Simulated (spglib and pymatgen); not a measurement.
Space group P6₃mc (No. 186); a = 4.2028 Å, b = 4.2028 Å, c = 7.4201 Å, α = 90.00°, β = 90.00°, γ = 120.00°

| atom | site | symmetry | x | y | z |
|---|---|---|---|---|---|
| Li | 2b | 3m. | 0.3333 | 0.6667 | 0.1139 |
| B | 2b | 3m. | 0.6667 | 0.3333 | 0.0356 |
| H | 2b | 3m. | 0.3333 | 0.6667 | 0.3713 |
| H | 6c | .m. | 0.3503 | 0.1752 | 0.0914 |

The cell is strained by +2 % along [111]; perpendicular directions and fractional coordinates are kept.

Question: Which space group has the crystal after this change?

Answer: Monoclinic, point group m (order 2, from 12), Pearson symbol mS24. Geometry alone; nothing is said of energy. Sites in one of the equivalent settings:

Space group Cc (No. 9); a = 4.223 Å, b = 7.279 Å, c = 7.533 Å, α = γ = 90.00°, β = 90.97°

```csv
atom,site,symmetry,x,y,z
Li,4a,1,0.0000,0.6667,0.3861
B,4a,1,0.0000,0.3333,0.4644
H,4a,1,0.0000,0.6667,0.1287
H,4a,1,0.2627,0.0876,0.9086
H,4a,1,0.0000,0.1752,0.4086
H,4a,1,0.2373,0.4124,0.4086
```

Coordinates from mp-2659898 of the Materials Project (computed, not measured). (spglib and pymatgen; tolerance 0.01 Å.)
